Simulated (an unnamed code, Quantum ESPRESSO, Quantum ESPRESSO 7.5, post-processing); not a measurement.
# 1T-HgClI, 1 layer in an electric field

Aim: how 1T-HgClI, 1 layer screens a field along its normal, and what the field does to its bands.

Program: Quantum ESPRESSO 7.5. Level of theory: plane-wave DFT, PBE, PseudoDojo norm-conserving pseudopotentials (geometry and cross-check by the unnamed code with PAW datasets; geometry under PBE). Results are calculated unless marked as measured.

Most raw output is cut from this account.

### 1. The starting structure

The cell holds 3 atoms: 1 I, 1 Hg and 1 Cl. Cell: a = 3.451 Å, b = 3.451 Å, c = 19.906 Å, α = 90.0°, β = 90.0°, γ = 120.0°. It derives from HgClI. Vacuum lies along c.

This sheet is a model structure: its symmetry is held, and its stability is not tested here.

### 2. Relaxation with the unnamed code

The geometry comes first, from a plane-wave PAW code, so that the later runs on this slab share one structure.

input.yaml

```yaml
crystal:
  lattice:
    - [3.450814, 0.0, 0.0]
    - [-1.725407, 2.9884925877, 0.0]
    - [0.0, 0.0, 19.9056101198]
  atoms:
    - { symbol: I, position: [0.6666666667, 0.3333333333, 0.4270152961] }
    - { symbol: Hg, position: [0.0, 0.0, 0.5158586209] }
    - { symbol: Cl, position: [0.3333333333, 0.6666666667, 0.5729847039] }
kpoints:
  mp_grid: { grid: [12, 12, 1] }
hamiltonian:
  xc: pbe
scf:
  occupations: { method: fermi_dirac, width: 0.05 }
  convergence: { dr2_threshold: 1.0e-08 }
efield:
  axis: 3
  dipole_correction: true
  ramp_position: 0.97
  ramp_width: 0.04
relax:
  f_tol: 0.01
  cell: { fix: [c, alpha, beta] }
output:
  write_potential: true
  write_density: true
  volumetric_format: npy
```

On the command line:

```bash
dft run input.yaml --threads 4 --pin off --max-ram 16384MiB --backend cpu --events-out ev --progress --plain --runs-dir out
```

It took 36 s on 4 threads of Arm Neoverse V1, shared host; peak memory 0.66 GiB; 2.3 min of CPU time.

Relaxation path:

```tsv
step	energy less that of the first step (eV)	largest force component (eV/Å)	pressure (GPa)	volume (Å³)
1	0.0000	6.6449	16.20	205.28
2	-2.3304	3.4864	8.41	215.33
3	-3.5088	1.4480	3.90	236.28
4	-3.9928	0.5118	1.61	258.46
5	-4.1514	0.1638	0.26	281.35
6	-4.1571	0.0791	-0.03	285.78
7	-4.1576	0.0437	-0.04	285.59
8	-4.1577	0.0015	-0.03	285.38
9*	-4.2238	0.0002	0.41	285.38
10	-4.2524	0.0087	0.17	296.08
11	-4.2600	0.0028	0.02	305.12
12*	-4.2607	0.0028	0.01	305.12
```

Relaxation steps marked * repeat the geometry before them on a plane-wave basis chosen anew for their cell, so energy and pressure can jump there.

```tsv
cell as run	before	after	change
a (Å)	3.451	4.207	+21.9 %
b (Å)	3.451	4.207	+21.9 %
```

The atoms that moved most (Å, along periodic axes as changes of fractional coordinates times the final cell, across vacuum about the mean position):

```tsv
atom	dx	dy	dz	length
Cl3	0.000	0.000	0.165	0.165
I1	0.000	0.000	-0.089	0.089
Hg2	0.000	0.000	-0.076	0.076
```

Final coordinates:

```xyz
3
Lattice="4.2071 0.0000 0.0000 -2.1036 3.6435 0.0000 0.0000 0.0000 19.9056" Properties=species:S:1:pos:R:3
I     2.1036    1.2145    8.4110
Hg    0.0000    0.0000   10.1926
Cl    0.0000    2.4290   11.5705
```

This step gave:

| Item | Value |
| --- | --- |
| free energy | -22406.9807 eV |
| Fermi energy | -1.846 eV |
| gap by band count | 1.588 eV |
| symmetry operations | 6 |
| dipole along the normal | -0.06953 e·Å |
| vacuum level at the upper face over a Fermi level inside the gap | 6.064 eV |
| vacuum level at the lower face over a Fermi level inside the gap | 5.243 eV |

### 3. Ground state: no field

The zero-field run is the reference. tefield and dipfield are on already, so that all runs share k-points and boundary.

Level of this step: plane-wave DFT, PBE, PseudoDojo norm-conserving pseudopotentials (Quantum ESPRESSO 7.5).

f0.in

```
&control
  prefix = 'f0'
  outdir = './out'
  pseudo_dir = './pseudo'
  calculation = 'scf'
  tprnfor = .true.
  tefield = .true.
  dipfield = .true.
/
&system
  ibrav = 0
  nat = 3
  ntyp = 3
  ecutwfc = 62
  ecutrho = 248
  occupations = 'smearing'
  smearing = 'fd'
  degauss = 0.004
  edir = 3
  emaxpos = 0.97
  eopreg = 0.04
  eamp = 0.0
/
&electrons
  conv_thr = 1e-09
  mixing_beta = 0.4
  electron_maxstep = 120
  mixing_mode = 'plain'
/
ATOMIC_SPECIES
  I   126.9045  I.dojo-sr-pbe-0.4.1-standard.upf
  Hg  200.5920  Hg.dojo-sr-pbe-0.4.1-standard.upf
  Cl  35.4500  Cl.dojo-sr-pbe-0.4.1-standard.upf
CELL_PARAMETERS angstrom
  4.20710506402991 0.00000000000000 -0.00000000000000
  -2.10355253201495 3.64345986184006 -0.00000000000000
  -0.00000000000000 -0.00000000000000 19.90561011980000
ATOMIC_POSITIONS crystal
  I   0.666666666667 0.333333333333 0.422543808421
  Hg  0.000000000000 0.000000000000 0.512047240533
  Cl  0.333333333333 0.666666666667 0.581267571946
K_POINTS automatic
  12 12 1 0 0 0
```

On the command line:

```bash
OMP_NUM_THREADS=1 mpirun -n 4 pw.x -nk 4 -in f0.in > f0.out
```

Read from the output:

| Item | Value |
| --- | --- |
| free energy | -5333.3514 eV |
| Fermi energy | -2.117 eV |
| dipole along the normal | -0.06987 e·Å |
| valence top, on the run's zero | -2.932 eV |
| conduction bottom, on the run's zero | -1.352 eV |
| gap by band count | 1.581 eV |

The run needed 11 iterations to bring the estimated error under 1e-09 Ry; the largest force on any atom, held or free, is 0.01 eV/Å.

### 4. Potential by pp.x

plot_num = 11 writes the bare and Hartree potential. It leaves out exchange and correlation, which fade slowly, so it flattens close to the surface.

f0.pot.in

```
&inputpp
  prefix = 'f0'
  outdir = './out'
  filplot = 'f0.pot.dat'
  plot_num = 11
/
```

On the command line:

```bash
OMP_NUM_THREADS=1 mpirun -n 4 pp.x -in f0.pot.in > f0.pot.out
```

This step gave:

```
slope of the potential above                                          : 6.87e-6 eV/Å
upper vacuum line continued to the top atoms, over the valence top    : 6.886 eV
slope of the potential below                                          : -2.14e-5 eV/Å
lower vacuum line continued to the bottom atoms, over the valence top : 6.061 eV
vacuum level at the upper face over the valence top of the mesh       : 6.886 eV
vacuum level at the lower face over the valence top of the mesh       : 6.061 eV
```

The vacuum is flat to 0.1 meV/Å, so its level is well defined. Inside the slab the curve depends on the local part of the pseudopotentials; only the vacuum level has a meaning of its own.

### 5. Band structure: no field

A bands run reads the converged density and follows the path given under K_POINTS.

f0.bands.in, as its differences from the input of step 3:

```diff
@@ -1,7 +1,6 @@
 &control
-  prefix = 'f0'
+  prefix = 'f0.bands'
   outdir = './out'
   pseudo_dir = './pseudo'
-  calculation = 'scf'
-  tprnfor = .true.
+  calculation = 'bands'
   tefield = .true.
@@ -22,8 +21,9 @@
   eamp = 0.0
+  nbnd = 23
 /
 &electrons
-  conv_thr = 1e-09
+  conv_thr = 1e-07
   mixing_beta = 0.4
   electron_maxstep = 120
-  mixing_mode = 'plain'
+  mixing_mode = 'local-TF'
 /
@@ -41,3 +41,7 @@
   Cl  0.333333333333 0.666666666667 0.581267571946
-K_POINTS automatic
-  12 12 1 0 0 0
+K_POINTS crystal_b
+4
+  0.0000000000 0.0000000000 0.0000000000 14
+  0.5000000000 0.0000000000 0.0000000000 14
+  0.3333333333 0.3333333333 0.0000000000 14
+  0.0000000000 0.0000000000 0.0000000000 1
```

On the command line:

```bash
cp -r out/f0.save out/f0.bands.save
cp out/f0.xml out/f0.bands.xml
OMP_NUM_THREADS=1 mpirun -n 4 pw.x -nk 4 -in f0.bands.in > f0.bands.out
```

Band numbers count within the set of bands kept for display. The electronic bands at the labelled points (eV, zero at the highest filled level of the SCF mesh; v1 is the highest filled band, c1 the lowest empty one):

```tsv
point	v4	v3	v2	v1	c1	c2	c3	c4
Γ	-1.47	-1.32	0.00	0.00	1.58	4.69	5.73	6.52
halfway	-1.75	-1.43	-0.94	-0.22	2.08	5.23	6.20	6.91
M	-2.09	-1.88	-0.65	-0.35	1.66	5.31	6.81	7.31
halfway	-2.33	-1.92	-0.79	-0.58	1.95	5.99	6.73	7.18
K	-2.40	-2.26	-1.02	-0.56	2.13	6.21	6.88	7.45
halfway	-2.11	-1.42	-0.86	-0.49	2.16	5.72	6.10	6.99
Γ	-1.47	-1.32	0.00	0.00	1.58	4.69	5.73	6.52
```

Along this path the valence top lies at Γ and the conduction bottom at Γ.

### 6. Ground state: field 0.1 V/Å

eamp is the field in Hartree atomic units (1 a.u. = 51.42 V/Å). With dipfield on, it is the field in the vacuum beside an isolated sheet. The run starts from the density of the one before.

f1.in, as its differences from the input of step 3:

```diff
@@ -1,3 +1,3 @@
 &control
-  prefix = 'f0'
+  prefix = 'f1'
   outdir = './out'
@@ -21,3 +21,3 @@
   eopreg = 0.04
-  eamp = 0.0
+  eamp = 0.00194469
 /
@@ -28,2 +28,3 @@
   mixing_mode = 'plain'
+  startingpot = 'file'
 /
```

On the command line:

```bash
cp -r out/f0.save out/f1.save
OMP_NUM_THREADS=1 mpirun -n 4 pw.x -nk 4 -in f1.in > f1.out
```

Numbers from this step:

- free energy: -5333.3465 eV
- Fermi energy: -2.125 eV
- dipole along the normal: -0.02927 e·Å
- valence top, on the run's zero: -2.946 eV
- conduction bottom, on the run's zero: -1.355 eV
- gap by band count: 1.591 eV

The dipole goes from -0.0699 to -0.0293 e Å, 0.4060 e Å per V/Å.

### 7. Electrostatic potential

f1.pot.in

```
&inputpp
  prefix = 'f1'
  outdir = './out'
  filplot = 'f1.pot.dat'
  plot_num = 11
/
```

On the command line:

```bash
OMP_NUM_THREADS=1 mpirun -n 4 pp.x -in f1.pot.in > f1.pot.out
```

Numbers from this step:

```
slope of the potential above                                          : 0.1000 eV/Å
upper vacuum line continued to the top atoms, over the valence top    : 6.842 eV
slope of the potential below                                          : 0.09997 eV/Å
lower vacuum line continued to the bottom atoms, over the valence top : 6.181 eV
```

The slope in the vacuum is 0.100 eV/Å for an applied 0.10 V/Å, as it should be.

### 8. Self-consistent run: field 0.2 V/Å

f2.in, as its differences from the input of step 6:

```diff
@@ -1,3 +1,3 @@
 &control
-  prefix = 'f1'
+  prefix = 'f2'
   outdir = './out'
@@ -21,3 +21,3 @@
   eopreg = 0.04
-  eamp = 0.00194469
+  eamp = 0.00388938
 /
```

On the command line:

```bash
cp -r out/f0.save out/f2.save
OMP_NUM_THREADS=1 mpirun -n 4 pw.x -nk 4 -in f2.in > f2.out
```

Read from the output:

```
free energy                          : -5333.3456 eV
Fermi energy                         : -2.134 eV
dipole along the normal              : 0.01145 e·Å
valence top, on the run's zero       : -2.961 eV
conduction bottom, on the run's zero : -1.360 eV
gap by band count                    : 1.601 eV
```

The dipole goes from -0.0699 to 0.0115 e Å, 0.4066 e Å per V/Å.

### 9. Electrostatic potential

f2.pot.in

```
&inputpp
  prefix = 'f2'
  outdir = './out'
  filplot = 'f2.pot.dat'
  plot_num = 11
/
```

On the command line:

```bash
OMP_NUM_THREADS=1 mpirun -n 4 pp.x -in f2.pot.in > f2.pot.out
```

Numbers from this step:

```
slope of the potential above                                          : 0.2000 eV/Å
upper vacuum line continued to the top atoms, over the valence top    : 6.799 eV
slope of the potential below                                          : 0.2000 eV/Å
lower vacuum line continued to the bottom atoms, over the valence top : 6.302 eV
```

The slope in the vacuum is 0.200 eV/Å for an applied 0.20 V/Å, as it should be.

### 10. Band structure: field 0.2 V/Å

f2.bands.in, as its differences from the input of step 5:

```diff
@@ -1,3 +1,3 @@
 &control
-  prefix = 'f0.bands'
+  prefix = 'f2.bands'
   outdir = './out'
@@ -20,3 +20,3 @@
   eopreg = 0.04
-  eamp = 0.0
+  eamp = 0.00388938
   nbnd = 23
```

On the command line:

```bash
cp -r out/f2.save out/f2.bands.save
cp out/f2.xml out/f2.bands.xml
OMP_NUM_THREADS=1 mpirun -n 4 pw.x -nk 4 -in f2.bands.in > f2.bands.out
```

Band numbers count within the set of bands kept for display. The electronic bands at the labelled points (eV, zero at the highest filled level of the SCF mesh; v1 is the highest filled band, c1 the lowest empty one):

```tsv
point	v4	v3	v2	v1	c1	c2	c3	c4
Γ	-1.41	-1.28	0.00	0.00	1.60	4.69	5.20	6.26
halfway	-1.70	-1.40	-0.93	-0.22	2.11	5.19	5.87	6.63
M	-2.05	-1.84	-0.64	-0.34	1.69	5.32	6.73	7.26
halfway	-2.29	-1.88	-0.77	-0.57	1.98	6.00	6.69	7.15
K	-2.36	-2.23	-0.99	-0.56	2.15	6.20	6.87	7.45
halfway	-2.07	-1.37	-0.85	-0.48	2.19	5.61	6.03	6.63
Γ	-1.41	-1.28	0.00	0.00	1.60	4.69	5.20	6.26
```

Upper empty bands that drop with the field can be states of the vacuum, held by the sawtooth; they depend on the cell's width.

Along this path the valence top lies at Γ and the conduction bottom at Γ.

### 11. Ground state: field -0.2 V/Å

f3.in, as its differences from the input of step 8:

```diff
@@ -1,3 +1,3 @@
 &control
-  prefix = 'f2'
+  prefix = 'f3'
   outdir = './out'
@@ -21,3 +21,3 @@
   eopreg = 0.04
-  eamp = 0.00388938
+  eamp = -0.00388938
 /
```

On the command line:

```bash
cp -r out/f0.save out/f3.save
OMP_NUM_THREADS=1 mpirun -n 4 pw.x -nk 4 -in f3.in > f3.out
```

Numbers from this step:

| Property | Result |
| --- | --- |
| free energy | -5333.3735 eV |
| Fermi energy | -2.104 eV |
| dipole along the normal | -0.1510 e·Å |
| valence top, on the run's zero | -2.907 eV |
| conduction bottom, on the run's zero | -1.348 eV |
| gap by band count | 1.559 eV |

The dipole goes from -0.0699 to -0.1510 e Å, 0.4059 e Å per V/Å.

### 12. Electrostatic potential

f3.pot.in

```
&inputpp
  prefix = 'f3'
  outdir = './out'
  filplot = 'f3.pot.dat'
  plot_num = 11
/
```

On the command line:

```bash
OMP_NUM_THREADS=1 mpirun -n 4 pp.x -in f3.pot.in > f3.pot.out
```

This step gave:

| Quantity | Value |
| --- | --- |
| slope of the potential above | -0.2000 eV/Å |
| upper vacuum line continued to the top atoms, over the valence top | 6.976 eV |
| slope of the potential below | -0.2000 eV/Å |
| lower vacuum line continued to the bottom atoms, over the valence top | 5.825 eV |

The slope in the vacuum is -0.200 eV/Å for an applied -0.20 V/Å, as it should be.

Each curve counts from the valence top of its own run.

The runs together. The potential energy by z:

```tsv
z (Å)	potential at 0 V/Å (eV)	potential at 0.1 V/Å (eV)	potential at 0.2 V/Å (eV)	potential at -0.2 V/Å (eV)
0	6.27	5.92	5.58	6.96
1	6.06	5.44	4.82	7.31
2	6.06	5.54	5.02	7.11
3	6.06	5.64	5.22	6.91
4	6.06	5.74	5.42	6.71
5	6.06	5.84	5.62	6.51
6	6.02	5.89	5.77	6.27
7	5.24	5.20	5.16	5.32
8	-4.21	-4.22	-4.22	-4.20
9	-2.79	-2.79	-2.79	-2.80
10	-12.1	-12.1	-12.1	-12.1
11	-1.84	-1.81	-1.79	-1.89
12	0.141	0.186	0.232	0.0500
13	6.62	6.73	6.83	6.41
14	6.88	7.08	7.28	6.48
15	6.89	7.18	7.48	6.29
16	6.89	7.29	7.68	6.09
17	6.89	7.39	7.88	5.89
18	6.89	7.49	8.08	5.69
19	6.89	7.59	8.28	5.49
```

### 13. Bands along a path: field -0.2 V/Å

f3.bands.in, as its differences from the input of step 10:

```diff
@@ -1,3 +1,3 @@
 &control
-  prefix = 'f2.bands'
+  prefix = 'f3.bands'
   outdir = './out'
@@ -20,3 +20,3 @@
   eopreg = 0.04
-  eamp = 0.00388938
+  eamp = -0.00388938
   nbnd = 23
```

On the command line:

```bash
cp -r out/f3.save out/f3.bands.save
cp out/f3.xml out/f3.bands.xml
OMP_NUM_THREADS=1 mpirun -n 4 pw.x -nk 4 -in f3.bands.in > f3.bands.out
```

Band numbers count within the set of bands kept for display. Electronic bands along the path, in eV, zero at the highest filled level of the SCF mesh; v1 is the highest filled band, c1 the lowest empty one:

```tsv
point	v4	v3	v2	v1	c1	c2	c3	c4
Γ	-1.53	-1.37	0.00	0.00	1.56	4.66	5.93	6.16
halfway	-1.81	-1.46	-0.96	-0.23	2.06	5.21	6.38	6.62
M	-2.14	-1.92	-0.66	-0.36	1.64	5.29	6.85	7.33
halfway	-2.37	-1.96	-0.81	-0.59	1.93	5.97	6.75	7.19
K	-2.44	-2.29	-1.05	-0.57	2.11	6.21	6.88	7.41
halfway	-2.15	-1.46	-0.87	-0.50	2.14	5.71	6.18	6.88
Γ	-1.53	-1.37	0.00	0.00	1.56	4.66	5.93	6.16
```

Upper empty bands that drop with the field can be states of the vacuum, held by the sawtooth; they depend on the cell's width.

Along this path the valence top lies at Γ and the conduction bottom at Γ.

### 14. Valence density

plot_num = 0 writes the valence density.

f0.rho.in

```
&inputpp
  prefix = 'f0'
  outdir = './out'
  filplot = 'f0.rho.dat'
  plot_num = 0
/
```

On the command line:

```bash
OMP_NUM_THREADS=1 mpirun -n 4 pp.x -in f0.rho.in > f0.rho.out
```

Numbers from this step:

```
electrons by integration : 34.00 e
```

Mean over planes. The valence density, planar mean by z:

```tsv
z (Å)	valence density, planar mean (e/Å³)
5.0	1.1e-4
5.5	4.7e-4
6.0	0.00204
6.5	0.00899
7.0	0.0384
7.5	0.131
8.0	0.212
8.5	0.228
9.0	0.251
9.5	0.386
10.0	1.09
10.5	1.00
11.0	0.399
11.5	0.331
12.0	0.269
12.5	0.0847
13.0	0.0163
13.5	0.00303
14.0	5.8e-4
14.5	1.2e-4
15.0	2.3e-5
```

Valence density in the ca plane at fractional y = 0.000, with atoms of Hg within 0.2 Å of it. It is the smooth field of the valence electrons, not physical close to the nuclei.

Values in units of 1e0 e/Å³, 6 rows by 16 columns, each cell a mean:
```
0.0 0.0 0.0 0.0 0.0 0.0 0.0 0.1 3.8 5.3 0.2 0.0 0.0 0.0 0.0 0.0
0.0 0.0 0.0 0.0 0.0 0.0 0.1 0.2 0.3 0.4 0.1 0.0 0.0 0.0 0.0 0.0
0.0 0.0 0.0 0.0 0.0 0.0 0.1 0.3 0.1 0.1 0.2 0.0 0.0 0.0 0.0 0.0
0.0 0.0 0.0 0.0 0.0 0.0 0.1 0.2 0.1 0.1 0.2 0.0 0.0 0.0 0.0 0.0
0.0 0.0 0.0 0.0 0.0 0.0 0.0 0.1 0.8 1.1 0.1 0.0 0.0 0.0 0.0 0.0
0.0 0.0 0.0 0.0 0.0 0.0 0.0 0.1 5.0 6.5 0.2 0.0 0.0 0.0 0.0 0.0
```
Columns run along c (16.0 Å, from fractional 0.07 to 0.87 of the cell), rows up along a (4.2 Å). Atoms in or near the plane, at fractional coordinates: Hg at (0.51, 0.00).

The density integrates to 34.000 electrons, as the 34 of the input ask.

### 15. Density by pp.x

f2.rho.in

```
&inputpp
  prefix = 'f2'
  outdir = './out'
  filplot = 'f2.rho.dat'
  plot_num = 0
/
```

On the command line:

```bash
OMP_NUM_THREADS=1 mpirun -n 4 pp.x -in f2.rho.in > f2.rho.out
```

### 16. Charge moved by a field of 0.2 V/Å

Read from the output:

* largest charge moved across a plane: 0.001063 e/Å²
* dipole step: -0.9602 eV

Planar mean against z:

```tsv
z (Å)	planar mean (e/Å³)
2.5	4.7e-8
3.0	1.6e-7
3.5	5.2e-7
4.0	1.7e-6
4.5	5.6e-6
5.0	1.7e-5
5.5	4.9e-5
6.0	1.3e-4
6.5	3.2e-4
7.0	6.0e-4
7.5	6.2e-4
8.0	2.6e-4
8.5	1.1e-4
9.0	-1.1e-5
9.5	-1.4e-4
10.0	-1.3e-4
10.5	1.1e-4
11.0	-5.4e-5
11.5	-2.6e-4
12.0	-4.6e-4
12.5	-6.3e-4
13.0	-3.5e-4
13.5	-1.3e-4
14.0	-4.4e-5
14.5	-1.3e-5
15.0	-3.6e-6
15.5	-9.4e-7
16.0	-2.4e-7
16.5	-5.9e-8
```

(Continued in part 2 of 2.)

[Logs are printed without paths, hosts, clocks, repeated set-up lines and the standing remarks that a program may print on its own settings, such as how far it seeks lower states.]

[Hosts, paths, dates, database ids (printed as entryN), source tags and the programs' standing remarks are cut or masked in the printed files.]

[Maps of the electrostatic potential energy from the unnamed code leave out the sawtooth potential of an applied field or a dipole correction, so their vacuum need not be flat; planar profiles and work functions include it.]
